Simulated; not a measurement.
Output of an unnamed-code run (abridged):

```
WARN output.stress: scf.convergence.dr2_threshold = 1e-7 eV (the SCF's general default) is looser than the 8e-10 eV advised for a printed stress (1e-10 eV for …
WARN output.stress: scf.exx.energy_threshold = 1e-6 eV is looser than the 8e-8 eV advised for a stress under a hybrid functional (1e-8 eV for each atom of the …
WARN dft: RAYON_NUM_THREADS=1 ignored (pool sized by the plan → 1); use --threads N
Pseudopotentials: kind: paw
Pseudopotential: Hf, paw, valence charge 26
Pseudopotential: V, paw, valence charge 13
Pseudopotential: F, paw, valence charge 7
Crystal: 8 atoms, lattice volume = 139.544 Å³
Basis set: ecut = 420 eV, 2733 PW (Γ), exchange–correlation on 80×80×80 points (8 copies of the dense FFT grid, shifted against one another)
Bands: 50, of which v1, the nominal top of the filled ones, is band 41 counted from 1 (40 counted from 0)
Symmetry: 48 space group operations
Space group: Fm-3m (ITA 225), of the structure as read, at distance tolerance 5.2e-5 Å
Magnetic group: BNS 225.116 (UNI 1618), of the structure as read, at distance tolerance 5.2e-5 Å
k-points: 4 of 27
PAW frozen core: Hf, regenerated for the run's functional, and the local potential with it
PAW frozen core: V, regenerated for the run's functional, and the local potential with it
PAW frozen core: F, regenerated for the run's functional, and the local potential with it
Initial density: superposition of atomic densities (chi_scale 0.1, normalization cell, long waves kept (reshape's long-wave potential 0.06 eV rms))
Starting moments: Σ|m| = 2 μB on 1 of 8 sites
Initial wavefunctions: pseudopotential atomic-orbital guess
Eigensolver: davidson
Functional: x = pbe(κ = 0.804, μ = 0.2195149727645171), c = pbe(β = 0.06672455060314922), warm-up for x = 0.75 pbe(κ = 0.804, μ = 0.2195149727645171) + 0.25 exact, c = pbe(β = 0.06672455060314922)
   [... inner SCF lines left out ...]
SCF 1 stopped early in 9 iterations: F = -23493.750426 eV  dr2 = 4.49e-5
Functional: x = 0.75 pbe(κ = 0.804, μ = 0.2195149727645171) + 0.25 exact, c = pbe(β = 0.06672455060314922)
Exchange kernel: α = 0.2500, full range, Wigner–Seitz truncation, v(0) = 8393.8798 eV·Å³, q-mesh 3×3×3, nearest image of the exchange supercell L = 17.47 Å, …
SCF 2 stopped early in 6 iterations: F = -23492.265231 eV  dr2 = 1.12e-5
hybrid outer 1: dexx = +7.402e-2 eV, tail = 1.75e-3 eV
Exchange kernel: α = 0.2500, full range, Wigner–Seitz truncation, v(0) = 8393.8798 eV·Å³, q-mesh 3×3×3, nearest image of the exchange supercell L = 17.47 Å, …
SCF 3 converged in 7 iterations: F = -23492.264984 eV  dr2 = 4.94e-11
hybrid outer 2: dexx = +5.390e-6 eV, tail = 3.11e-7 eV, Δε = 1.42e-2 eV (about 5.68e-4 eV left of the loop's levels), ΔF = 2.57e-2 eV/Å (tail 4.84e-3)
Exchange kernel: α = 0.2500, full range, Wigner–Seitz truncation, v(0) = 8393.8798 eV·Å³, q-mesh 3×3×3, nearest image of the exchange supercell L = 17.47 Å, …
SCF 4 converged in 4 iterations: F = -23492.264983 eV  dr2 = 6.04e-11
hybrid outer 3: dexx = +8.141e-9 eV, tail = 7.36e-10 eV, Δε = 2.39e-4 eV (about 1.94e-5 eV left of the loop's levels), ΔF = 2.36e-5 eV/Å (tail 2.17e-4)
Stability not checked (fock_operator)
hybrid SCF converged: 3 outer / 17 inner (+9 warm-up), last move |dexx| = 8.14e-9 eV, tail = 7.36e-10 eV
Magnetization: 3.0000 μB (42.0000 up, 39.0000 down)
Absolute magnetization: 3.0647 μB (∫|ρ↑−ρ↓|, with the PAW one-centre terms)
Spin contamination: 0.0028 ħ² per cell (⟨S²⟩ above its minimum at these occupations)
Per-site moments (μB) at R_I (Å): [(0.007135632471285942, 0.8337742391632499), (2.3090541596077108, 0.8644094733367499), (0.007243941791296585, 0.8337742391632499), (0.007243941791296424, 0.8337742391632501), (0.007243941791296407, [...]
Free energy (F): -23492.264983 eV
Frozen-core exchange: fock
Harris-Foulkes:  -23492.264983 eV  (|F-HF|=2.18e-11)
Internal energy: -23492.264983 eV  (E = F + TS)
E sigma→0 (E₀):  -23492.264983 eV
Fermi energy:    6.284149 eV
--- Per-component energies (eV) ---
  E_band       = -1190.280538
  E_kinetic    = 1992.127221
  E_local      = -14479.815559  (includes V_loc(G=0)·N_el)
  E_nonlocal   = -861.452977
  E_hartree    = 6298.548904
  E_xc         = -694.254177
  E_vxc        = -797.663095  (∫ρ·V_xc dr)
  E_exx        = -358.262460  (= α·E_x^exact, valence–valence)
  E_paw        = -9084.799267  (= ΣΔE_a)
  E_vpaw       = 1075.937816  (= ΣTr[D̂ρ^β])
  E_aug_tail   = 0.012684  (compensation charges beyond the density's cutoff)
  E_ewald      = -6305.131692
  E_core_change = 0.762341  (= ΣΔE_core)
  E_smearing   = -0.000000  (= −TS)
  E_closure    = -0.000001  (closes the sum)
  Σ components = -23492.264983   (vs F -23492.264983, Δ=-3.64e-12)
--- Forces (eV/Å), atoms counted from 1 ---
  atom   1  Hf     0.00000000     0.00000000     0.00000000
  atom   2  V      0.00000000    -0.00000000    -0.00000000
  atom   3  F      0.29242882     0.00000000    -0.00000000
  atom   4  F     -0.29242882    -0.00000000    -0.00000000
  atom   5  F      0.00000000     0.29242882     0.00000000
  atom   6  F     -0.00000000    -0.29242882    -0.00000000
  atom   7  F      0.00000000    -0.00000000     0.29242882
  atom   8  F      0.00000000     0.00000000    -0.29242882
  max |Σ_I F_I| component: 5.55e-17 eV/Å
--- Stress (GPa, compression-positive) ---
       -2.706548      -0.000000      -0.000000
        0.000000      -2.706548       0.000000
        0.000000      -0.000000      -2.706548
  P = ⅓ Tr σ = -2.7065 GPa (-27.065 kbar)
  The stress holds the Pulay correction. Without it, at fixed plane waves, as pw.x and ABINIT print it: P = -2.9850 GPa
--- Band table (eV; the first three rows and the last of 8) ---
  k-point 0 ↑: bands = ["-64.1564", "-62.7976", "-36.6558", "-36.6558", "-36.6558", "-30.4036", "-30.4036", "-30.4036", "-23.3101", "-23.0210", "-23.0210", "-22.3852", "-22.3852", "-22.3852", "-12.6326", "-12.6326", "-12.6326", "-12.6253", [...]
  k-point 1 ↑: bands = ["-64.1564", "-62.7976", "-36.6557", "-36.6556", "-36.6556", "-30.4069", "-30.4046", "-30.4046", "-23.1807", "-22.9995", "-22.9995", "-22.5243", "-22.4074", "-22.4074", "-12.6370", "-12.6338", "-12.6338", "-12.6255", [...]
  k-point 2 ↑: bands = ["-64.1564", "-62.7976", "-36.6558", "-36.6558", "-36.6557", "-30.4059", "-30.4041", "-30.4041", "-23.2193", "-23.0524", "-23.0182", "-22.4452", "-22.3879", "-22.3879", "-12.6356", "-12.6333", "-12.6333", "-12.6255", [...]
  k-point 3 ↓: bands = ["-62.7879", "-60.8446", "-33.0766", "-33.0757", "-33.0755", "-30.3892", "-30.3877", "-30.3856", "-23.1131", "-23.0733", "-22.9680", "-22.4572", "-22.3891", "-22.3571", "-12.6354", "-12.6334", "-12.6332", "-12.6232", [...]
```

The structure:

```xyz
8
Lattice="0.0000 4.1168 4.1168 4.1168 0.0000 4.1168 4.1168 4.1168 0.0000" Properties=species:S:1:pos:R:3 pbc="T T T"
Hf     0.0000     0.0000     0.0000
V      4.1168     4.1168     4.1168
F      6.2123     4.1168     4.1168
F      2.0213     4.1168     4.1168
F      4.1168     6.2123     4.1168
F      4.1168     2.0213     4.1168
F      4.1168     4.1168     6.2123
F      4.1168     4.1168     2.0213
```
Moments meant for the start (each program seeds them in its own way; μB, in the order of the atoms Hf V F F F F F F): 0.0 2.0 0.0 0.0 0.0 0.0 0.0 0.0.

Reconstruct the input of this run.

Other spellings and defaults could give the same log, and not every line can be read from it. The input that was run (DFT, PBE0, plane waves, default PAW files made with PBE):

Input for the unnamed code:
```yaml
# HfVF6
crystal:
  lattice:
    - [0.000000, 4.116809, 4.116809]
    - [4.116809, 0.000000, 4.116809]
    - [4.116809, 4.116809, 0.000000]
  atoms:
    - { symbol: Hf, position: [0.000000, 0.000000, 0.000000] }
    - { symbol: V, position: [0.500000, 0.500000, 0.500000], spin: 2.0 }
    - { symbol: F, position: [0.245490, 0.754510, 0.754510] }
    - { symbol: F, position: [0.754510, 0.245490, 0.245490] }
    - { symbol: F, position: [0.754510, 0.245490, 0.754510] }
    - { symbol: F, position: [0.245490, 0.754510, 0.245490] }
    - { symbol: F, position: [0.754510, 0.754510, 0.245490] }
    - { symbol: F, position: [0.245490, 0.245490, 0.754510] }
basis:
  ecutwfc: 420.0
kpoints:
  mp_grid:
    grid: [3, 3, 3]
hamiltonian:
  xc: pbe0
  pseudopotentials:
    kind: paw
magnetization:
  spin_polarized: true
scf:
  occupations:
    method: gaussian
    width: 0.02
output:
  forces: true
  eigenvalues: true
  stress: true
```

The starting cell comes from a database of computed structures (which also holds hypothetical and non-ambient phases and stackings), without a prior relaxation at this level. Its lattice was rescaled by a random factor within 2.5 % of one. Spin-orbit coupling is off. With one magnetic atom in the cell only a parallel order is possible. The unnamed code's pressure includes its estimate of the finite-basis (Pulay) stress.

The unnamed code is a quantum-chemistry and plane-wave program.
